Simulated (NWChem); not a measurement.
System: C$_{3}$H$_{5}$FSi; SMILES C([C@@H](F)[SiH3])#C

Program: NWChem. Pople sets run with spherical d functions. Medium grid unless said otherwise, to which SCAN and Minnesota functionals are sensitive. Structure relaxed at the PBE-D3(BJ)/def2-SVP level. Hybrids' shares of exact exchange are those that their runs print; pure functionals count as 0. The functionals differ in more than this share.

| row | share of exact exchange | highest occupied level (eV) |
|---|---|---|
| PBE/6-31G* | 0.00 | -6.15 |
| BLYP/6-31G* | 0.00 | -5.96 |
| B3LYP/6-31G* | 0.20 | -7.17 |
| r2SCAN0/6-31G* | 0.25 | withheld |
| M05-2X/6-31G* | 0.56 | -8.77 |

**Question.** Fit a straight line of the last column on the one before it, predict the withheld value, and compare with the run.

**Answer.** 
1. Means of the 4 shown rows: x = 0.190, y = -7.013. Slope Σ(x − x̄)(y − ȳ)/Σ(x − x̄)² = -1.016/0.2092 = -4.855; intercept -6.090.
2. The shown rows scatter about the line by 0.092 (root mean square); the largest residual is +0.13, at BLYP/6-31G*.
3. At x = 0.25 (r2SCAN0/6-31G*; inside the shown range) the line gives -7.30.
4. The run gives -7.64, -0.34 from the line, 3.7 times the scatter.
